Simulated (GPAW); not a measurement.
**GPAW on CsCl (P4mm, 2 atoms in the cell)**

A self-consistent loop that failed, and attempts to fix it. Method: DFT PBE, real-space grid, GPAW PAW datasets PBE (gpaw-data 1.0.1).

The input file:

```python
from ase import Atoms
from gpaw import GPAW, FermiDirac

atoms = Atoms(['Cs', 'Cl'],
              cell=[[4.140600, 0.000000, 0.000000],
                    [0.000000, 4.140600, 0.000000],
                    [0.000000, 0.000000, 4.140600]],
              scaled_positions=[[0.000000, 0.000000, 0.012076],
                                [0.500000, 0.500000, 0.500000]],
              pbc=True)

calc = GPAW(mode='fd',
            h=0.18,
            xc='PBE',
            kpts=(3, 3, 3),
            occupations=FermiDirac(0.02),
            nbands=-4,
            convergence={'density': 1e-05, 'energy': 1e-05, 'bands': -2},
            symmetry={'symmorphic': False, 'tolerance': 0.0005},
            maxiter=120,
            txt='-')

atoms.calc = calc

energy = atoms.get_potential_energy()
print('Energy (eV):', round(energy, 6))
forces = atoms.get_forces()
print('Forces (eV/Ang):')
print(forces.round(5))
```

The program printed (abridged):

```
     iter     time        total  log10-change:
                         energy   eigst   dens
iter:   1 --:--:--    -6.911776   +2.06
iter:   2 --:--:--    -6.833934   +1.29  -1.20
iter:   3 --:--:--    -6.502567   +1.10  -1.24
iter:   4 --:--:--    -6.489467   +0.80  -1.52
iter:   5 --:--:--    -6.473890   +0.66  -1.58
   [... 2 lines left out ...]
iter:   8 --:--:--    -6.471762   +0.32  -2.19
iter:   9 --:--:--    -6.471925   +0.27  -2.84
iter:  10 --:--:--    -6.471731   +0.36  -2.65
iter:  11 --:--:--    -6.471708   +0.41  -3.00
iter:  12 --:--:--    -6.471715c  +0.23  -2.93
iter:  13 --:--:--    -6.471712c  +0.19  -3.24
iter:  14 --:--:--    -6.471710c  +0.11  -3.54
iter:  15 --:--:--    -6.471710c  -0.03  -3.84
   [... lines left out ...]
iter: 118 --:--:--    -6.471711c  -5.64  -12.79c
iter: 119 --:--:--    -6.471711c  -5.65  -13.02c
iter: 120 --:--:--    -6.471711c  -5.70  -12.91c

Did not converge!

Here are some tips:

1) Make sure the geometry and spin-state is physically sound.
2) Use less aggressive density mixing.
3) Solve the eigenvalue problem more accurately at each scf-step.
4) Use a smoother distribution function for the occupation numbers.
5) Try adding more empty states.
6) Use enough k-points.
7) Don't let your structure optimization algorithm take too large steps.
8) Solve the Poisson equation more accurately.
9) Better initial guess for the wave functions.

See details here:

    https://gpaw.readthedocs.io/documentation/convergence.html
Traceback (most recent call last):
   [... frames left out ...]
gpaw.KohnShamConvergenceError: Did not converge!  See text output for help.
```

Question: Which changes of the SCF settings fix it?

Answer: This is not unique; one that fits is Convergence came with: eigensolver: default → cg.

| change | ending | iterations | energy (eV/atom) | net moment (μB/atom) |
|---|---|---|---|---|
| eigensolver: default → rmm-diis | not converged | 120 | – | – |
| mixer.beta: default → 0.4 | not converged | 120 | – | – |
| eigensolver: default → cg | converged | 42 | -3.2359 | – |
| mixer.beta: default → 0.05; mixer.weight: default → 200 | not converged | 120 | – | – |
| occupations.width: 0.02 eV → 0.2 eV | not converged | 120 | – | – |

The starting cell has typed, rounded lattice constants, without a prior relaxation at this level. Its lattice was rescaled by up to half a per cent. One atom was moved a little off its site on purpose.
